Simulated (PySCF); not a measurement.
Gas-phase reaction: N + 2 SiH₃ + 3 Cl ⇌ SiCl₃NH₂ + SiH₄

Energies from PySCF, thermal terms from the rigid-rotor harmonic-oscillator model, ideal gas at 1 bar. † marks an energy on the PBE0/def2-TZVP geometry and frequencies. MP2 freezes the core. Open shells (unrestricted): N (multiplicity 4), SiH₃ (multiplicity 2), Cl (multiplicity 2); the rest are closed-shell singlets. Spin-orbit splitting is ignored; it lowers the true energy and changes the entropy of Cl. B3LYP is the form with VWN-RPA correlation. SiCl₃NH₂: computed as isolated molecules; such fragments, hydroxides, amides, oligomers or adducts are transient or little studied in the gas. MP2 isn't extrapolated to the basis-set limit.

ωB97X-V/def2-TZVP† gives ΔH°(298 K) = -1810 kJ.

**Question.** What do PBE0/def2-SVP†, MP2/def2-TZVPP†, B3LYP/def2-TZVP† give?

**Answer.** PBE0/def2-SVP†: -1746 kJ; MP2/def2-TZVPP†: -1822 kJ; B3LYP/def2-TZVP†: -1719 kJ. For scale, ΔH°(298 K) is -1810 kJ at this level, -1828 kJ at ωB97M-V/def2-TZVP†, and runs from -2088 to -1134 kJ over the 20 levels computed.
